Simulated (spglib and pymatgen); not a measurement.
# Eu₃Ag₂: one structure

This cell was written in a non-standard basis with a shifted origin.

```yaml
crystal:
  lattice:
    - [8.95951, -2.45276, -1.95358]
    - [5.81454, -4.34143, -4.29961]
    - [6.28866, 1.89653, -9.95705]
  atoms:
    - { symbol: Ag, position: [0.46665, 0.50604, 0.81573] }
    - { symbol: Ag, position: [0.46665, 0.26020, 0.31573] }
    - { symbol: Ag, position: [0.46665, 0.75188, 0.06989] }
    - { symbol: Ag, position: [0.46665, 0.50604, 0.56989] }
    - { symbol: Eu, position: [0.46665, 0.00604, 0.69281] }
    - { symbol: Eu, position: [0.96665, 0.33734, 0.52716] }
    - { symbol: Eu, position: [0.96665, 0.67474, 0.85846] }
    - { symbol: Eu, position: [0.46665, 0.00604, 0.19281] }
    - { symbol: Eu, position: [0.96665, 0.00604, 0.35846] }
    - { symbol: Eu, position: [0.96665, 0.00604, 0.02716] }
```

Reduce this cell to its standard setting and name the space group.

Tetragonal, point group 4/mmm, Pearson symbol tP10; the primitive cell holds 10 atoms. Sites, in one of the equivalent choices of origin:

Space group P4/mbm (No. 127); a = b = 8.4347 Å, c = 4.3545 Å, α = β = γ = 90.00°

```csv
atom,site,symmetry,x,y,z
Eu,4h,m.2m,0.1656,0.3344,0.5000
Eu,2a,4/m..,0.0000,0.0000,0.0000
Ag,4g,m.2m,0.3771,0.1229,0.0000
```

Coordinates from mp-621667 of the Materials Project (computed, not measured). By spglib and pymatgen, symprec 0.01 Å.
